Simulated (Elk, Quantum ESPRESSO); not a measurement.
A Quantum ESPRESSO input for a self-consistent single point of InAs (P1, 2 atoms in the cell) (DFT, PBE, plane waves, GBRV 1.5 ultrasoft (PBE) pseudopotentials):

```fortran
&CONTROL
 calculation = 'scf'
 outdir = './tmp'
 pseudo_dir = './'
 verbosity = 'high'
 tprnfor = .true.
 tstress = .true.
/
&SYSTEM
 ibrav = 0
 nat = 2
 ntyp = 2
 ecutwfc = 40
 ecutrho = 200
 occupations = 'smearing'
 smearing = 'gauss'
 degauss = 0.0073499
/
&ELECTRONS
 conv_thr = 1.0e-11
/
ATOMIC_SPECIES
In   114.8180  in_pbe_v1.4.uspp.F.UPF
As    74.9216  as_pbe_v1.uspp.F.UPF
CELL_PARAMETERS {angstrom}
   0.0000000000     2.9924890000     2.9924890000
   2.9924890000     0.0000000000     2.9924890000
   2.9924890000     2.9924890000     0.0000000000
ATOMIC_POSITIONS {crystal}
In    0.7518790000    0.7555030000    0.7479990000
As   -0.0018790000   -0.0055030000    0.0020010000
K_POINTS {automatic}
6 6 6  0 0 0
```

Task: Give the Elk input for the same structure, mesh, smearing and functional.

Result: This is the input that was run; spellings and numerical settings could be chosen otherwise.

```
tasks
  0

xctype
  20

rgkmax
  7.5

gmaxvr
  16.0

nxlo
  2

lorbcnd
  .true.

lmaxi
  3

stype
  0

swidth
  0.00367493

maxscl
  100

avec
    0.0000000000    5.6549846410    5.6549846410
    5.6549846410    0.0000000000    5.6549846410
    5.6549846410    5.6549846410    0.0000000000

atoms
  2
  'In.in'
  1
  0.7518790000  0.7555030000  0.7479990000    0.0 0.0 0.0
  'As.in'
  1
  -0.0018790000  -0.0055030000  0.0020010000    0.0 0.0 0.0

ngridk
  6 6 6
```

Basis, cutoffs, solver keys and any potentials are the target program's own. This input uses DFT, PBE, all-electron FP-LAPW, Elk's shipped species files, APW+lo basis with extra local orbitals.

The starting cell comes from a database of computed structures (which also holds hypothetical and non-ambient phases and stackings), without a prior relaxation at this level. Its atoms were displaced at random from the sites of space group no. 216. For this run, on top of that: lattice scaled by 0.98.
